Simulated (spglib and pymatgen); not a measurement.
# Nd₂Zn₅Pb structure problem

```yaml
crystal:
  lattice:
    - [2.22020, -8.31509, 0.00000]
    - [2.22020, 8.31509, 0.00000]
    - [0.00000, 0.00000, 9.09073]
  atoms:
    - { symbol: Nd, position: [0.20496, 0.79504, 0.25000] }
    - { symbol: Nd, position: [0.79504, 0.20496, 0.75000] }
    - { symbol: Nd, position: [0.00000, 0.00000, 0.50000] }
    - { symbol: Nd, position: [0.00000, 0.00000, 0.00000] }
    - { symbol: Zn, position: [0.81442, 0.18558, 0.39008] }
    - { symbol: Zn, position: [0.18558, 0.81442, 0.60992] }
    - { symbol: Zn, position: [0.18558, 0.81442, 0.89008] }
    - { symbol: Zn, position: [0.81442, 0.18558, 0.10992] }
    - { symbol: Zn, position: [0.65906, 0.34094, 0.48584] }
    - { symbol: Zn, position: [0.34094, 0.65906, 0.51416] }
    - { symbol: Zn, position: [0.34094, 0.65906, 0.98584] }
    - { symbol: Zn, position: [0.65906, 0.34094, 0.01416] }
    - { symbol: Zn, position: [0.39074, 0.60926, 0.25000] }
    - { symbol: Zn, position: [0.60926, 0.39074, 0.75000] }
    - { symbol: Pb, position: [0.55363, 0.44637, 0.25000] }
    - { symbol: Pb, position: [0.44637, 0.55363, 0.75000] }
```

### Question
Give it as an XYZ file.

### Answer

```xyz
16
Lattice="2.2202 -8.3151 0.0000 2.2202 8.3151 0.0000 0.0000 0.0000 9.0907" Properties=species:S:1:pos:R:3 pbc="T T T"
Nd     2.2202     4.9066     2.2727
Nd     2.2202    -4.9066     6.8180
Nd     0.0000     0.0000     4.5454
Nd     0.0000     0.0000     0.0000
Zn     2.2202    -5.2289     3.5461
Zn     2.2202     5.2289     5.5446
Zn     2.2202     5.2289     8.0915
Zn     2.2202    -5.2289     0.9993
Zn     2.2202    -2.6452     4.4166
Zn     2.2202     2.6452     4.6741
Zn     2.2202     2.6452     8.9620
Zn     2.2202    -2.6452     0.1287
Zn     2.2202     1.8170     2.2727
Zn     2.2202    -1.8170     6.8180
Pb     2.2202    -0.8919     2.2727
Pb     2.2202     0.8919     6.8180
```

The structure is the DFT-relaxed one (GGA, GGA+U or r2SCAN) of Materials Project entry mp-1189707. Worked out with spglib and pymatgen to 0.01 Å.
